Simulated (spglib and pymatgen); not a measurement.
Space group Pm-3m (No. 221); a = 4.676 Å, b = 4.676 Å, c = 4.676 Å, α = 90.00°, β = 90.00°, γ = 90.00°

| atom | site | symmetry | x | y | z |
|---|---|---|---|---|---|
| Pm | 1a | m-3m | 0.0000 | 0.0000 | 0.0000 |
| In | 3c | 4/mm.m | 0.0000 | 0.5000 | 0.5000 |

All Pm atoms are moved by 0.15 Å along [001], the rest is kept.

Q: Give the symmetry of the changed crystal and its independent sites.

A: Tetragonal, point group 4mm (order 8, from 48), Pearson symbol tP4. Sites in one of the equivalent settings:

Space group P4mm (No. 99); a = b = c = 4.6760 Å, α = β = γ = 90.00°

```
atom  site  symmetry       x       y       z
----  ----  --------  ------  ------  ------
Pm      1a       4mm  0.0000  0.0000  0.0321
In      2c      2mm.  0.0000  0.5000  0.5000
In      1b       4mm  0.5000  0.5000  0.0000
```

Structure: Materials Project mp-862920, relaxed with DFT. Analysis: spglib and pymatgen, 0.01 Å.
